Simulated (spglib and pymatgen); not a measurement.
The cell below is in an arbitrary setting: basis, origin, orientation and order of atoms are not standard.

```xyz
16
Lattice="5.4603 0.0000 0.0000 0.0000 11.1351 0.0000 -5.4603 11.1351 3.2029" Properties=species:S:1:pos:R:3 pbc="T T T"
Ca    -1.1903    11.2037     2.8448
Ca    -0.9234    14.2611     2.8448
Ca    -3.9205    19.8287     2.8151
Ca    -3.6536    16.7712     2.8151
Cu    -0.9749     5.8077     1.2059
Cu     1.5913    11.3753     1.2512
Cu    -1.1388     8.5220     1.2059
Cu     1.7552    14.0895     1.2512
O      3.1655     4.3331     1.2254
O      3.0029     7.0969     1.1787
O      3.0737    12.6645     1.2783
O      0.3436     7.2328     1.1787
O      0.1810     9.9966     1.2254
O      2.9111     9.9006     1.2317
O      0.2727    12.8003     1.2783
O      0.4354     4.4291     1.2317
```

Q: Find the space group, the conventional cell and the occupied Wyckoff positions.

A: Orthorhombic, point group 222, Pearson symbol oP16; the primitive cell holds 16 atoms. Sites, in one of the equivalent choices of origin:

Space group P2₁2₁2 (No. 18); a = 5.4603 Å, b = 11.1351 Å, c = 3.2029 Å, α = 90.00°, β = 90.00°, γ = 90.00°

```csv
atom,site,symmetry,x,y,z
Ca,4c,1,0.0244,0.1373,0.5046
Cu,4c,1,0.5150,0.1219,0.0071
O,4c,1,0.2733,0.2543,0.0010
O,4c,1,0.2435,0.0061,0.0156
```

The structure is the DFT-relaxed one (GGA, GGA+U or r2SCAN) of Materials Project entry mp-554775. By spglib and pymatgen, symprec 0.01 Å.
